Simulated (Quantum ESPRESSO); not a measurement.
A dielectric-response calculation of ZrO2 (Fm-3m, 3 atoms in the cell) with Quantum ESPRESSO.

Level of theory: PBE, PSlibrary PAW (PBE) pseudopotentials (plane waves; Quantum ESPRESSO).

```yaml
crystal:
  lattice:
    - [0.00000, 2.55773, 2.55773]
    - [2.55773, 0.00000, 2.55773]
    - [2.55773, 2.55773, 0.00000]
  atoms:
    - { symbol: Zr, position: [0.00000, 0.00000, 0.00000] }
    - { symbol: O, position: [0.25000, 0.25000, 0.25000] }
    - { symbol: O, position: [0.75000, 0.75000, 0.75000] }
```

Reference input (self-consistent single point, DFT, PBE, plane waves, PSlibrary PAW (PBE) pseudopotentials): ecutwfc = 55 Ry; ecutrho = 330 Ry; occupations = smearing; smearing = fd; degauss = 0.000734986 Ry; potentials = {Zr: Zr.pbe-spn-kjpaw_psl.1.0.0.UPF, O: O.pbe-n-kjpaw_psl.0.1.UPF}; K_POINTS = automatic 8 8 8 0 0 0; conv_thr = 1e-10 Ry; mixing_beta = 0.7. This run's input differs from it in these lines:

```diff
@@ -12,7 +12,6 @@
   ntyp = 2
-  ecutwfc = 55
-  ecutrho = 330
-  occupations = 'smearing'
-  smearing = 'fd'
-  degauss = 0.000734986
+  ecutwfc = 72
+  ecutrho = 432
+  occupations = 'fixed'
+  nbnd = 18
 /
```

Step 2 (ph.x):

```fortran
phonons at the zone centre
&INPUTPH
  outdir = './out'
  tr2_ph = 1.0d-14
  trans = .false.
  epsil = .true.
  zeu = .true.
/
0.0 0.0 0.0
```

Output, abridged:

Output of step 1:

```
     Self-consistent Calculation

     iteration #  1     ecut=    72.00 Ry     beta= 0.70

---- Real-time Memory Report at c_bands before calling an iterative solver
           153 MiB given to the printing process from OS
            48 MiB allocation reported by mallinfo(arena+hblkhd)
------------------

     total energy              =    -390.41958350 Ry
     estimated scf accuracy    <       1.12199663 Ry

     iteration #  2     ecut=    72.00 Ry     beta= 0.70

---- Real-time Memory Report at c_bands before calling an iterative solver
           199 MiB given to the printing process from OS
   [... lines left out ...]

---- Real-time Memory Report at c_bands before calling an iterative solver
           204 MiB given to the printing process from OS
            84 MiB allocation reported by mallinfo(arena+hblkhd)
------------------

     total energy              =    -390.99884529 Ry
     estimated scf accuracy    <          2.2E-10 Ry

     iteration # 12     ecut=    72.00 Ry     beta= 0.70

---- Real-time Memory Report at c_bands before calling an iterative solver
           204 MiB given to the printing process from OS
            84 MiB allocation reported by mallinfo(arena+hblkhd)
------------------
     End of self-consistent calculation

     highest occupied, lowest unoccupied level (ev):    12.0032   15.3055

!    total energy              =    -390.99884529 Ry
     estimated scf accuracy    <          6.2E-12 Ry

      -> PAW hartree energy AE =     103.25706387 Ry
      -> PAW hartree energy PS =    -102.65448342 Ry
      -> PAW xc energy AE      =    -259.83797321 Ry
      -> PAW xc energy PS      =      30.20913704 Ry
      -> total E_H with PAW    =      27.88290839 Ry
      -> total E_XC with PAW   =    -262.66803046 Ry

     convergence has been achieved in  12 iterations

     Forces acting on atoms (cartesian axes, Ry/au):

     atom    1 type  1   force =    -0.00000000   -0.00000000    0.00000000
   [... zero for the other atoms too ...]

     Total force =     0.000000     Total SCF correction =     0.000000

          total   stress  (Ry/bohr**3)                   (kbar)     P=        0.81
   0.00000552   0.00000000  -0.00000000            0.81        0.00       -0.00
   0.00000000   0.00000552   0.00000000            0.00        0.81        0.00
   0.00000000   0.00000000   0.00000552            0.00        0.00        0.81

   JOB DONE.
```

Output of step 2:

```
     Reading xml data from directory:

     ./out/pwscf.save/
     file Zr.pbe-spn-kjpaw_psl.1.0.0.UPF: wavefunction(s)  4S 4P renormalized
     file O.pbe-n-kjpaw_psl.0.1.UPF: wavefunction(s)  2P renormalized

     G-vector sticks info
     --------------------
     sticks:   dense  smooth     PW     G-vecs:    dense   smooth      PW
     Sum        1393     925    283                34327    18643    3119

     Reading collected, re-writing distributed wavefunctions in ./out/

     Number and degeneracy of irreps per q-point
       N         xq(1)         xq(2)         xq(3)   N irreps
       1   0.000000000   0.000000000   0.000000000       3
        3   3   3

     Calculation of q =    0.0000000   0.0000000   0.0000000

     phonons at the zone centre

     bravais-lattice index     =            0
     lattice parameter (alat)  =       6.8355  a.u.
     unit-cell volume          =     225.8334 (a.u.)^3
     number of atoms/cell      =            3
     number of atomic types    =            2
     kinetic-energy cut-off    =      72.0000  Ry
     charge density cut-off    =     432.0000  Ry
     convergence threshold     =      1.0E-14
   [... lines left out ...]
     Shape of augmentation charge: PSQ
     Using radial grid of 1225 points,  6 beta functions with:
     Q(r) pseudized with 0 coefficients

     ./O.pbe-n-kjpaw_psl.0.1.UPF
     Pseudo is Projector augmented-wave + core cor, Zval =  6.0
     Shape of augmentation charge: BESSEL
     Using radial grid of 1095 points,  4 beta functions with:
     Q(r) pseudized with 0 coefficients

     Mode symmetry, O_h (m-3m)  point group:

     Electric field:
     Dielectric constant
     Born effective charges as d Force / d E

     Atomic displacements:
     There are    3 irreducible representations

     Representation     1      3 modes -  To be done

     Representation     2      3 modes -  To be done

     Representation     3      3 modes -  To be done
     Electric Fields Calculation

      iter #   1   av.it.:   7.7
      thresh= 1.000E-02 alpha_mix =  0.700 |ddv_scf|^2 =  2.225E-08

      iter #   2   av.it.:  14.0
      thresh= 1.492E-05 alpha_mix =  0.700 |ddv_scf|^2 =  1.309E-09

   [... 3 blocks of this kind left out ...]

      iter #   6   av.it.:  14.0
      thresh= 2.544E-08 alpha_mix =  0.700 |ddv_scf|^2 =  4.879E-16

     End of electric fields calculation
          Dielectric constant in cartesian axis

          (       5.823473240       0.000000000       0.000000000 )
          (       0.000000000       5.823473240       0.000000000 )
          (       0.000000000       0.000000000       5.823473240 )

          Effective charges (d Force / dE) in cartesian axis without acoustic sum rule applied (asr)

           atom    1  Zr    Mean Z*:        5.75348
      Ex  (        5.75348        0.00000        0.00000 )
      Ey  (        0.00000        5.75348       -0.00000 )
      Ez  (        0.00000       -0.00000        5.75348 )
           atom    2  O     Mean Z*:       -2.87685
      Ex  (       -2.87685       -0.00000       -0.00000 )
      Ey  (       -0.00000       -2.87685        0.00000 )
      Ez  (       -0.00000       -0.00000       -2.87685 )
           atom    3  O     Mean Z*:       -2.87685
      Ex  (       -2.87685       -0.00000       -0.00000 )
      Ey  (       -0.00000       -2.87685       -0.00000 )
      Ez  (       -0.00000       -0.00000       -2.87685 )

          Effective charges Sum: Mean:       -0.00023
             -0.00023       -0.00000       -0.00000
             -0.00000       -0.00023       -0.00000
             -0.00000       -0.00000       -0.00023

          Effective charges (d Force / dE) in cartesian axis with asr applied:
           atom    1  Zr    Mean Z*:        5.75355
      E*x (        5.75355        0.00000        0.00000 )
      E*y (        0.00000        5.75355        0.00000 )
      E*z (        0.00000        0.00000        5.75355 )
           atom    2  O     Mean Z*:       -2.87678
      E*x (       -2.87678       -0.00000       -0.00000 )
      E*y (       -0.00000       -2.87678        0.00000 )
      E*z (       -0.00000        0.00000       -2.87678 )
           atom    3  O     Mean Z*:       -2.87678
      E*x (       -2.87678       -0.00000       -0.00000 )
      E*y (       -0.00000       -2.87678       -0.00000 )
      E*z (       -0.00000       -0.00000       -2.87678 )
   JOB DONE.
```

The run converged in 12 iterations. 

Summary of the result:
- Free energy E − TS = -5319.8103 eV
- Top of the valence band (on the code's own zero) = 12.00 eV
- Gap on the k-point mesh = 3.30 eV
- Pressure = 0.08 GPa
- ε∞ at this k-point mesh, which may be far from converged in small-gap cells (xx, yy, zz) = 5.82, 5.82, 5.82
- Born charges at this mesh (mean of the diagonal, e) = Zr 5.75, O -2.88, O -2.88

The starting cell has typed, rounded lattice constants, without a prior relaxation at this level. Its lattice was rescaled by up to half a per cent.
